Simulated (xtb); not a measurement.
Job for xtb: GFN1-xTB on CH4BBrO (SMILES COBBr), a point of a torsion scan.

```
$ xtb mol.xyz --gfn 1 --sp --chrg 0 --uhf 0
8

C     -1.12617594    -0.00150193     0.09533658
O      0.06960918    -0.42420994    -0.50741554
B      1.27759167    -0.44040705     0.02586063
Br     2.44580909    -1.75860901    -0.62416411
H     -0.93479737     0.64261109     0.95844099
H     -1.67702946    -0.88791737     0.41573067
H     -1.71559176     0.54052491    -0.64613583
H      1.61393899     0.22350791     0.94270046
```

The head of its log:

```
[...]
           -------------------------------------------------
          |                Calculation Setup                |
           -------------------------------------------------



           -------------------------------------------------
          |                 G F N 1 - x T B                 |
           -------------------------------------------------

        Reference                      10.1021/acs.jctc.7b00118
      * Hamiltonian:
        H0-scaling (s, p, d)           1.850000    2.250000    2.000000
        zeta-weighting                 0.000000
      * Dispersion:
        s8                             2.400000
        a1                             0.630000
        a2                             5.000000
        s9                             0.000000
      * Repulsion:
        kExp                           1.500000
        rExp                           1.000000
      * Coulomb:
        alpha                          2.000000
        third order                    atomic
        anisotropic                    false
      * Halogen bond correction:
        rad-scale                      1.300000
        damping                        0.440000


          ...................................................
          :                      SETUP                      :
          :.................................................:
          :  # basis functions                  30          :
          :  # atomic orbitals                  29          :
          :  # shells                           17          :
          :  # electrons                        24          :
          :  # halogen bonds                     1          :
          :  max. iterations                   250          :
          :  Hamiltonian                  GFN1-xTB          :
          :  restarted?                      false          :
          :  GBSA solvation                  false          :
          :  PC potential                    false          :
          :  electronic temp.          300.0000000     K    :
          :  accuracy                    1.0000000          :
          :  -> integral cutoff          0.2500000E+02      :
          :  -> integral neglect         0.1000000E-07      :
          :  -> SCF convergence          0.1000000E-05 Eh   :
          :  -> wf. convergence          0.2000000E-04 e    :
          :  Broyden damping             0.4000000          :
          :  net charge                          0          :
          :  unpaired electrons                  0          :
          ...................................................

 iter      E             dE          RMSdq      gap      omega  full diag
   1    -14.3701185 -0.143701E+02  0.754E+00    5.88       0.0  T
   2    -14.4190918 -0.489733E-01  0.437E+00    5.06       1.0  T
```

Problem. What total energy does the run end on?

Solution. -14.3035 hartree.
